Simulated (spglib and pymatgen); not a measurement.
Film: Er(SiRu)2, I4/mmm (No. 139), a = b = 4.1539 Å, c = 9.4600 Å, α = β = γ = 90.00°.

Substrate: GaN, P6₃mc (No. 186), a = b = 3.1889 Å, c = 5.1924 Å, α = β = 90.00°, γ = 120.00°; face (110).

Problem. How well do low-index faces of Er(SiRu)2 match GaN (110)? Give a small common cell within about 3 % in length and 1 % in angle.

Solution. Several could match; the one computed here: lattice matching after Zur and McGill, cells up to 250 Å², about 3 % in length and 1 % in angle, strain as put on the film; geometry alone, chemistry at the interface ignored.

| film face | film meshes | substrate meshes | area (Å²) | side 1 (Å) | side 2 (Å) | angle (°) | strain 1 (%) | strain 2 (%) |
|---|---|---|---|---|---|---|---|---|
| (001) | none | – | – | – | – | – | – | – |
| (100) | none | – | – | – | – | – | – | – |
| (110) | none | – | – | – | – | – | – | – |
| (101) | 8 | 6 | 172.1 | 10.38 | 16.57 | 90.0 | +0.5 | -0.3 |

GaN: Coordinates from mp-804 of the Materials Project (computed, not measured).

Structure: Materials Project mp-5022, relaxed with DFT. Worked out with spglib and pymatgen to 0.01 Å.
